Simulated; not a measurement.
## BiN (model cell, started as NiAs type): following an unstable mode

Which phase does BiN (model cell, started as NiAs type) fall into along its unstable mode, and how much energy does it gain?

Main program and level: unnamed code; DFT PBEsol, scalar-relativistic, plane waves, PAW.

The structure was built from a prototype and need not be the compound's stable phase.

## (1) Starting point

Symmetry: P6_3/mmc, No. 194, hexagonal system. The conventional cell has a = 3.497 Å, b = 3.497 Å, c = 6.333 Å, α = 90.00°, β = 90.00°, γ = 120.00°. Nearest to Bi lie 6 N at 2.57 Å. Nearest to N lie 6 Bi at 2.57 Å. Farther neighbours and most contacts between anions are not listed.

Structure file:

```cif
data_structure
_symmetry_space_group_name_H-M 'P 1'
_symmetry_Int_Tables_number 1
_cell_length_a 3.4974
_cell_length_b 3.4974
_cell_length_c 6.3335
_cell_angle_alpha 90.000
_cell_angle_beta 90.000
_cell_angle_gamma 120.000
_cell_volume 67.09
loop_
_atom_site_label
_atom_site_type_symbol
_atom_site_fract_x
_atom_site_fract_y
_atom_site_fract_z
_atom_site_occupancy
Bi1 Bi 0.00000 0.00000 0.00000 1
Bi2 Bi 0.00000 0.00000 0.50000 1
N3 N 0.33333 0.66667 0.25000 1
N4 N 0.66667 0.33333 0.75000 1
```

## (2) Response at finite wavevector

The cell comes from relaxations at this level that are not shown. The mesh has a single point along some directions, so zone-edge points there are not solved. Linear response on a 3×3×1 q mesh gives force constants as far as a supercell of that size would.

Contents of input.yaml:

```yaml
crystal:
  lattice:
    - [3.4973696593, 2.9557e-06, 0.0]
    - [-1.7486873894, 3.0288094935, 0.0]
    - [0.0, 0.0, 6.333470015]
  atoms:
    - { symbol: Bi, position: [0.0, 0.0, 0.0] }
    - { symbol: Bi, position: [0.0, 0.0, 0.5] }
    - { symbol: "N", position: [0.3333333333, 0.6666666667, 0.25] }
    - { symbol: "N", position: [0.6666666667, 0.3333333333, 0.75] }
kpoints:
  mp_grid: { grid: [12, 12, 6] }
hamiltonian:
  xc: pbesol
scf:
  occupations: { method: methfessel_paxton, width: 0.15 }
output:
  eigenvalues: true
phonons:
  method: dfpt
  qmesh: [3, 3, 1]
  temperatures: { t_max: 1000, t_step: 50 }
  qpath:
    path:
      - [[0.0, 0.0, 0.0], [0.5, 0.0, 0.0], [0.33333333, 0.33333333, 0.0], [0.0, 0.0, 0.0], [0.0, 0.0, 0.5], [0.5, 0.0, 0.5], [0.33333333, 0.33333333, 0.5], [0.0, 0.0, 0.5]]
      - [[0.5, 0.0, 0.5], [0.5, 0.0, 0.0]]
      - [[0.33333333, 0.33333333, 0.5], [0.33333333, 0.33333333, 0.0]]
    npoints: 10
```

The run is started by

```bash
> dft run input.yaml --threads 4 --pin off --max-ram 7168MiB --backend cpu --events-out ev --progress --plain --runs-dir out
```

Numbers of over 12 decimals in the logs are rounded to 6 here.

The program printed:

```text
Engine: dft, aarch64-unknown-linux-gnu
Pseudopotentials: kind: paw
Pseudopotential: Bi, paw, valence charge 15, recommended cutoff 420 eV (normal), Bi.paw
Pseudopotential: N, paw, valence charge 5, recommended cutoff 420 eV (normal), N.paw
Functional definition: PBEsol
  exchange = pbesol_x
  correlation = pbesol_c
Crystal: 4 atoms, lattice volume = 67.090 Å³
Basis set: ecut = 420 eV, 1311 PW (Γ), exchange–correlation on 48×48×96 points (8 copies of the dense FFT grid, shifted against one another)
Bands: 24, of which v1, the nominal top of the filled ones, is band 20 counted from 1 (19 counted from 0)
Symmetry: 24 space group operations
k-points: 76 of 864
Non-local potential: Bi, projectors of the file, l = 0: 2, l = 1: 2, l = 2: 2, l = 3: 2
Non-local potential: N, projectors of the file, l = 0: 2, l = 1: 2, l = 2: 1
PAW form: soft (Blöchl's): semilocal exchange-correlation on the pseudo side does not see the compensation charge
PAW frozen core: Bi, regenerated for the run's functional, and the local potential with it (the file was generated under x = pbe(κ = 0.804, μ = 0.219515), c = pbe(β = 0.066725))
PAW frozen core: N, regenerated for the run's functional, and the local potential with it (the file was generated under x = pbe(κ = 0.804, μ = 0.219515), c = pbe(β = 0.066725))
PAW one-centre angular grid: Bi, 590 points (default); XC on 64 Gauss nodes
PAW one-centre angular grid: N, 110 points (default); XC on 64 Gauss nodes
Initial density: superposition of atomic densities (neutral atoms: chi_scale 0, normalization atom), corrected by the library's trained network
Initial wavefunctions: pseudopotential atomic-orbital guess
Functional: x = pbesol(κ = 0.804, μ = 0.123457), c = pbesol(β = 0.046)
SCF iter   1: F=—  HF=-25237.652073 eV  |F-HF|=—  |Δ(HF+E_count)|=         —  Δρ=1.83e-2  dr2=2.90e-1  ethr=1.77e-3  ⟨swp⟩=5.4  Hψ=7891  notcnv=0
preconditioner: auto → Kerker (q_TF=auto, 2.503 Å⁻¹)  [metal: Δε(μ)=0.009 eV  Ē_g=17.623 eV  σ=0.150 eV  W_gap=0.05  n_scr=22 (ndim 8)  ℏωp=28.7 eV  f_vac=0.000  D(μ)=1.85/eV (n_scr^D=10)]
SCF iter   2: F=—  HF=-25237.608406 eV  |F-HF|=—  |Δ(HF+E_count)|=   4.37e-2  S|Δr|=    0.00e0  Δρ=8.33e-3  dr2=6.69e-2  ethr=7.24e-4  ⟨swp⟩=1.1  Hψ=2439  notcnv=0
SCF iter   3: F=—  HF=-25237.595883 eV  |F-HF|=—  |Δ(HF+E_count)|=   1.25e-2  S|Δr|=    0.00e0  Δρ=1.15e-3  dr2=9.29e-4  ethr=1.67e-4  ⟨swp⟩=2.0  Hψ=2213  notcnv=0
SCF iter   4: F=—  HF=-25237.595657 eV  |F-HF|=—  |Δ(HF+E_count)|=   2.26e-4  S|Δr|=    0.00e0  Δρ=2.20e-4  dr2=1.93e-5  ethr=2.32e-6  ⟨swp⟩=2.5  Hψ=3141  notcnv=0
SCF iter   5: F=—  HF=-25237.595643 eV  |F-HF|=—  |Δ(HF+E_count)|=   1.35e-5  S|Δr|=    0.00e0  Δρ=7.47e-5  dr2=3.69e-6  ethr=4.84e-8  ⟨swp⟩=2.1  Hψ=3265  notcnv=0
SCF iter   6: F=—  HF=-25237.595642 eV  |F-HF|=—  |Δ(HF+E_count)|=   1.23e-6  S|Δr|=    0.00e0  Δρ=1.63e-5  dr2=2.73e-7  ethr=9.23e-9  ⟨swp⟩=2.3  Hψ=2582  notcnv=0
SCF iter   7: F=—  HF=-25237.595642 eV  |F-HF|=—  |Δ(HF+E_count)|=   4.51e-8  S|Δr|=    0.00e0  Δρ=3.48e-6  dr2=9.08e-9  ethr=6.82e-10  ⟨swp⟩=2.6  Hψ=3338  notcnv=0
SCF iter   8: F=—  HF=-25237.595642 eV  |F-HF|=—  |Δ(HF+E_count)|=   3.42e-9  S|Δr|=    0.00e0  Δρ=7.34e-7  dr2=3.59e-10  ethr=2.27e-11  ⟨swp⟩=2.0  Hψ=2516  notcnv=0
SCF iter   9: F=—  HF=-25237.595642 eV  |F-HF|=—  |Δ(HF+E_count)|=  2.11e-10  S|Δr|=    0.00e0  Δρ=1.68e-7  dr2=2.48e-11  ethr=1.00e-12  ⟨swp⟩=2.9  Hψ=3398  notcnv=0
SCF iter  10: F=-25237.595642 eV  HF=-25237.595642 eV  |F-HF|=1.09e-11  |Δ(HF+E_count)|=  3.64e-12  S|Δr|=    0.00e0  Δρ=3.60e-8  dr2=9.78e-13  ethr=1.00e-12  ⟨swp⟩=6.0  Hψ=8627  notcnv=0
SCF 1 converged in 10 iterations: F = -25237.595642 eV  dr2 = 9.78e-13
  greatest PAW one-centre occupation: 0.991 electrons in one spin orbital (limit 2), on the Bi atom at site 1 (counted from 0), in its partial waves of l = 2
phonons: the bands overlap, so this run is a metal and interpolates without the dipole-dipole term. If the crystal is really an insulator or semiconductor, its LO-TO splitting is missing
NSCF: frozen V_eff on 76 k-points
NSCF: frozen V_eff on 436 k-points
DFPT response loops at q = (0, 0, 0) (fractional): preconditioner auto → Kerker (q_TF=auto, 2.503 Å⁻¹) (partly filled bands, converged f_vac=0.000); β = 1.00, the filter's whole step (`scf.mixing.beta` (0.50) is not read by the response loops under this deck's `scf.mixing.preconditioner`; to damp them name `kerker` or `kerker_dos`, under which they read `scf.mixing.beta`, and type it under 1.00, their step now; both keys bind the ground state too); Broyden in place of MSR1
NSCF: frozen V_eff on 1728 k-points
DFPT response loops at q = (0, 0.333333, 0) (fractional): mixed as the last ones told, above
NSCF: frozen V_eff on 1728 k-points
DFPT response loops at q = (0.333333, 0.333333, 0) (fractional): mixed as the last ones told, above
SCF converged after 10 iterations
Stability not checked: this state was not tested for a lower state beside it, because cold or Methfessel-Paxton smearing, or corrected tetrahedra, fill the levels in a way that the test cannot read (fill_not_monotonic; see scf.lower_state_search)
Free energy (F): -25237.595642 eV
Harris-Foulkes:  -25237.595642 eV  (|F-HF|=1.09e-11)
Internal energy: -25237.592669 eV  (E = F + TS)
E sigma→0 (E₀):  -25237.594899 eV
Entropy (-TS):   -0.002973 eV (-0.743 meV/atom)
Fermi energy:    13.098774 eV
--- Per-component energies (eV) ---
  E_band       = -74.539477
  E_kinetic    = 855.287079
  E_local      = -2845.207842  (includes V_loc(G=0)·N_el)
  E_nonlocal   = 1222.466920
  E_hartree    = 872.161693
  E_xc         = -420.617225
  E_vxc        = -441.234546  (∫ρ·V_xc dr)
  E_paw        = -21261.252604  (= ΣΔE_a)
  E_vpaw       = -610.173773  (= ΣTr[D̂ρ^β])
  E_aug_tail   = -0.000689  (compensation charges beyond the density's cutoff)
  E_ewald      = -3660.665702
  E_core_change = 0.235702  (= ΣΔE_core)
  E_smearing   = -0.002973  (= −TS)
  E_closure    = 0.000000  (closes the sum)
  Σ components = -25237.595642   (vs F -25237.595642, Δ=0.00e0)
--- Band table (eV; the first three rows and the last of 76) ---
  k-point 0: bands = [... 16 lower, 11.0322, 11.6989, 11.6989, 12.1695, 14.1948, 17.2848, 17.2848, 18.2212]
  k-point 1: bands = [... 16 lower, 11.0783, 11.6564, 11.6564, 12.0562, 14.3818, 17.3157, 17.3157, 18.1083]
  k-point 2: bands = [... 16 lower, 11.2035, 11.5382, 11.5382, 11.7417, 14.9273, 16.9686, 17.4163, 17.4163]
  k-point 75: bands = [... 16 lower, 10.9194, 10.9194, 10.9291, 10.9291, 12.6863, 12.6863, 17.3243, 17.3243]
--- Phonons (Γ-DFPT): 4 representative perturbations + reference (Σ response iterations 12) ---
  ASR residual: 1.879e-5 → 0.000e0 eV/Å²; symmetrization residual: 2.532e-6 eV/Å²
  ASR residual per site (eV/Å²): 1.45e-5 1.45e-5 1.88e-5 1.88e-5
  Γ frequencies (cm⁻¹): -278.32 -43.69 -43.69 0.00 0.00 0.00 59.42 59.42 182.23 272.91 272.91 366.34
--- Phonons (arbitrary-q DFPT): 3 irreducible q on the 3×3×1 mesh ---
  q = [0.0000, 0.0000, 0.0000] (star 1, of the zone-centre solve; hermiticity 3.46e-7, symmetrization 5.48e-8): -278.32 -43.69 -43.69 -0.00 -0.00 0.00 59.42 59.42 182.23 272.91 272.91 366.34
  q = [0.0000, 0.3333, 0.0000] (star 6, 6 solved perturbations in 3660 linear systems a pass and spin channel, the states on 864 of 864 k-point pairs; hermiticity 1.18e-6, symmetrization 7.73e-8): -173.23 -75.01 -43.25 32.08 74.90 95.42 102.32 142.61 171.81 292.21 292.22 335.55
  q = [0.3333, 0.3333, 0.0000] (star 2, 4 solved perturbations in 1726 linear systems a pass and spin channel, the states on 864 of 864 k-point pairs; hermiticity 1.41e-6, symmetrization 1.07e-7): -116.32 -60.90 74.65 74.65 110.83 110.83 146.21 158.00 158.00 285.03 285.03 312.82
  sum rule: each row above includes the acoustic sum rule's correction from the zone centre's row sums; it moved no ω² by more than (0.60 cm⁻¹)²
  mesh force constants: q→R imaginary residual 0.00e0; ASR residual 1.879e-5 → 0.000e0 eV/Å²; symmetrization residual 1.243e-14 eV/Å²
  interpolated dispersion: 93 rows × 12 modes
  density of states and harmonic sums: on the 21×21×10 q-mesh, interpolated from the force constants of a 3×3×1 supercell (no non-analytic term)
  largest difference from the sums on the solved wave vectors: F 3.38e-1 eV, S 4.69e-4 and C_V 1.34e-4 eV/K
  zero-point energy: 0.099753 eV/cell   skipped modes (ω ≤ 0): 486, of them read as no rigid motion or as one in doubt: 483 (1.589e0 modes/cell left out, lowest -278.32 cm⁻¹)   left out of the sums: 1.33e-1 of the cell's modes: C_V's classical limit lies that fraction below 3 k_B per atom; for a crystal, a wire or a layer, F and S can be off by more, and a phonons.interpolated_qmesh denser along its periods is the remedy for the sampling
```

The job ended after 8.2 min (4 threads of Arm Neoverse N1, shared host; peak memory 3.7 GiB; 32 min of CPU time).

Numbers from this step:

```
volume per atom                                               : 16.77 Å³
gap on the k-mesh                                             : 0 eV
sum-rule residual before enforcement                          : 1.88e-5 eV/Å²
point group                                                   : 6/mmm
highest optical mode at the zone centre (no LO-TO term)       : 366.3 cm⁻¹
lowest optical zone-centre mode                               : -278.3 cm⁻¹
lowest mode on the q mesh (acoustic modes at Γ apart)         : -278.3 cm⁻¹
highest frequency at a solved wavevector (no LO-TO term at Γ) : 366.3 cm⁻¹
```

Frequencies (cm⁻¹) solved at each irreducible wavevector; negative means imaginary. Frequencies by wavevector, by row:

| q in reciprocal lattice units | star | mode 1 | mode 2 | mode 3 | mode 4 | mode 10 | mode 11 | mode 12 |
| --- | --- | --- | --- | --- | --- | --- | --- | --- |
| 0 0 0 | 1 | -278.3 | -43.7 | -43.7 | 0 | 272.9 | 272.9 | 366.3 |
| 0 0.3333 0 | 6 | -173.2 | -75 | -43.2 | 32.1 | 292.2 | 292.2 | 335.6 |
| 0.3333 0.3333 0 | 2 | -116.3 | -60.9 | 74.7 | 74.7 | 285 | 285 | 312.8 |

Symmetry leaves 3 wavevectors to solve. The lowest mode among them, the acoustic zeros apart, lies at Γ and is imaginary, 278.3i cm⁻¹, so the energy falls along it.

## (3) The mode frozen in, largest atomic shift 0 Å

The mode followed lies at q = (0, 0.333, 0) with frequency 173.2i cm⁻¹, one of the unstable modes though not the softest. At small amplitude the distorted cell has space group no. 12 by a symmetry search on the positions. The undistorted cell that holds it gives the zero of energy on the same k mesh.

System of this step: BiN (model cell, started as NiAs type). The structure is hexagonal, space group P6_3/mmc (No. 194). The conventional cell has a = 3.497 Å, b = 3.497 Å, c = 6.333 Å, α = 90.00°, β = 90.00°, γ = 120.00°. Bi has 6 N at 2.57 Å nearest. Nearest to N lie 6 Bi at 2.57 Å. Farther neighbours and most contacts between anions are not listed.

Contents of input.yaml:

```yaml
crystal:
  lattice:
    - [-3.4973696593, -2.9557e-06, 0.0]
    - [0.0, 0.0, -6.333470015]
    - [1.7486925089, -9.0864314363, 0.0]
  atoms:
    - { symbol: Bi, position: [0.6666666667, 0.0, 0.3333333333] }
    - { symbol: Bi, position: [0.0, 0.0, 0.0] }
    - { symbol: Bi, position: [0.3333333333, 0.0, 0.6666666667] }
    - { symbol: Bi, position: [0.6666666667, 0.5, 0.3333333333] }
    - { symbol: Bi, position: [0.0, 0.5, 0.0] }
    - { symbol: Bi, position: [0.3333333333, 0.5, 0.6666666667] }
    - { symbol: "N", position: [0.2222222222, 0.75, 0.4444444444] }
    - { symbol: "N", position: [0.5555555556, 0.75, 0.1111111111] }
    - { symbol: "N", position: [0.8888888889, 0.75, 0.7777777778] }
    - { symbol: "N", position: [0.7777777778, 0.25, 0.5555555556] }
    - { symbol: "N", position: [0.1111111111, 0.25, 0.2222222222] }
    - { symbol: "N", position: [0.4444444444, 0.25, 0.8888888889] }
kpoints:
  mp_grid: { grid: [10, 6, 10] }
hamiltonian:
  xc: pbesol
scf:
  occupations: { method: methfessel_paxton, width: 0.15 }
output:
  forces: true
  stress: true
  eigenvalues: true
```

The program printed:

```text
[...]
Crystal: 12 atoms, lattice volume = 201.269 Å³
Basis set: ecut = 420 eV, 3935 PW (Γ), exchange–correlation on 48×90×128 points (8 copies of the dense FFT grid, shifted against one another)
Bands: 72, of which v1, the nominal top of the filled ones, is band 60 counted from 1 (59 counted from 0)
Symmetry: 24 space group operations
[...]
k-points: 124 of 600
[...]
k-point 0: bands = [... 56 lower, 11.6916, 11.8631, 11.8631, 12.1644, 13.1554, 13.1554, 14.1868, 15.9533, ... 8 higher]
  k-point 1: bands = [... 56 lower, 11.6905, 11.7887, 11.9252, 12.4493, 12.9566, 13.3806, 14.1180, 15.7672, ... 8 higher]
  k-point 2: bands = [... 56 lower, 11.6904, 11.7024, 11.9753, 12.7933, 12.8718, 13.6146, 13.9146, 15.6191, ... 8 higher]
  k-point 123: bands = [... 56 lower, 10.6623, 10.6623, 11.7422, 11.7422, 13.6172, 13.6172, 14.9295, 14.9295, ... 8 higher]
[key lines of the parts left out:]
SCF converged after 7 iterations
Free energy (F): -75712.806659 eV
Fermi energy:    13.092214 eV
P = ⅓ Tr σ = -0.0788 GPa (-0.788 kbar)
```

Elapsed: 34 s, on 4 threads; peak memory 1.4 GiB; 2.3 min of CPU time.

Numbers from this step:

- pressure: -0.07878 GPa
- energy from the undistorted cell: 0 meV/atom

The run ends at a pressure of -0.08 GPa, with forces up to 0.0031 eV/Å.

## (4) The mode frozen in, largest atomic shift 0.32 Å

The atoms are moved along the unstable eigenvector, the largest shift by 0.32 Å, with the cell fixed.

Contents of input.yaml:

```yaml
crystal:
  lattice:
    - [-3.4973696593, -2.9557e-06, 0.0]
    - [0.0, 0.0, -6.333470015]
    - [1.7486925089, -9.0864314363, 0.0]
  atoms:
    - { symbol: Bi, position: [0.6652500537, 0.0036410669, 0.3305001074] }
    - { symbol: Bi, position: [0.0014165672, -0.0036409493, 0.0028331345] }
    - { symbol: Bi, position: [0.3333333277, 1.45e-08, 0.6666666554] }
    - { symbol: Bi, position: [0.6680832796, 0.5036410669, 0.3361665593] }
    - { symbol: Bi, position: [-0.0014165672, 0.4963590507, -0.0028331345] }
    - { symbol: Bi, position: [0.333333339, 0.5000000145, 0.666666678] }
    - { symbol: "N", position: [0.2222222222, 0.7055927294, 0.4444444444] }
    - { symbol: "N", position: [0.5555555556, 0.8005239892, 0.1111111111] }
    - { symbol: "N", position: [0.8888888889, 0.7438816704, 0.7777777778] }
    - { symbol: "N", position: [0.7777777778, 0.2561179507, 0.5555555556] }
    - { symbol: "N", position: [0.1111111111, 0.1994747746, 0.2222222222] }
    - { symbol: "N", position: [0.4444444444, 0.2944074966, 0.8888888889] }
kpoints:
  mp_grid: { grid: [10, 6, 10] }
hamiltonian:
  xc: pbesol
scf:
  occupations: { method: methfessel_paxton, width: 0.15 }
output:
  forces: true
  stress: true
  eigenvalues: true
  write_density: true
  write_potential: true
  elf: true
  volumetric_format: npy
```

The program printed:

```text
[...]
k-point 0: bands = [... 56 lower, 11.6024, 11.8802, 11.8887, 12.8291, 13.1419, 13.2749, 14.0714, 15.2489, ... 8 higher]
  k-point 1: bands = [... 56 lower, 11.6733, 11.8358, 11.9295, 12.9013, 13.0302, 13.4114, 14.0105, 15.2076, ... 8 higher]
  k-point 2: bands = [... 56 lower, 11.7216, 11.8592, 11.9583, 12.8999, 13.0944, 13.5804, 13.8581, 15.1143, ... 8 higher]
  k-point 171: bands = [... 56 lower, 10.6657, 10.8914, 11.8229, 11.8801, 13.5570, 13.5796, 14.9612, 15.0224, ... 8 higher]
[key lines of the parts left out:]
SCF converged after 8 iterations
Free energy (F): -75712.923642 eV
Fermi energy:    13.110262 eV
P = ⅓ Tr σ = 1.9714 GPa (19.714 kbar)
```

Wall time 79 s (4 threads); peak memory 1.7 GiB.

This step gave:

* pressure: 1.971 GPa
* energy from the undistorted cell: -9.795 meV/atom

The energy, extrapolated to zero smearing, is -9.79 meV/atom against the undistorted cell.

The run ends at a pressure of 1.97 GPa, with forces up to 0.32 eV/Å.

## (5) Energy along the mode, all amplitudes (two of the runs are shown above)

An imaginary frequency means negative curvature, so the energy should fall and then rise again as anharmonic terms take over.

This step gave:

- depth at the lowest point sampled: 9.795 meV/atom
- largest atomic shift at that point: 0.32 Å

The energy from the parent by largest atomic shift:

| largest atomic shift (Å) | energy from the parent (meV/atom) |
| --- | --- |
| 0.000 | 0 |
| 0.040 | -0.406 |
| 0.080 | -1.57 |
| 0.140 | -4.35 |
| 0.220 | -8.36 |
| 0.320 | -9.79 |
| 0.450 | 1.84 |
| 0.600 | 43.5 |

Displacement at unit largest shift by atom:

| atom | x (Å) | y (Å) | z (Å) | size |
| --- | --- | --- | --- | --- |
| Bi1 | 0.00 | 0.08 | -0.07 | 0.11 |
| Bi2 | 0.00 | -0.08 | 0.07 | 0.11 |
| Bi3 | 0.00 | 0.00 | 0.00 | 0.00 |
| Bi4 | 0.00 | -0.08 | -0.07 | 0.11 |
| Bi5 | 0.00 | 0.08 | 0.07 | 0.11 |
| Bi6 | 0.00 | 0.00 | 0.00 | 0.00 |
| N7 | 0.00 | 0.00 | 0.88 | 0.88 |
| N8 | 0.00 | 0.00 | -1.00 | 1.00 |
| N9 | 0.00 | 0.00 | 0.12 | 0.12 |
| N10 | 0.00 | 0.00 | -0.12 | 0.12 |
| N11 | 0.00 | 0.00 | 1.00 | 1.00 |
| N12 | 0.00 | 0.00 | -0.88 | 0.88 |

The lowest of the steps tried is at 0.32 Å, 9.79 meV/atom below the parent; the bottom of the well need not coincide with a step.

[end of part 1 of 2]

[Logs are printed without paths, hosts, clocks, repeated set-up lines and the standing remarks that a program may print on its own settings, such as how far it seeks lower states.]

[Hosts, paths, dates, database ids (printed as entryN), source tags and the programs' standing remarks are cut or masked in the printed files.]
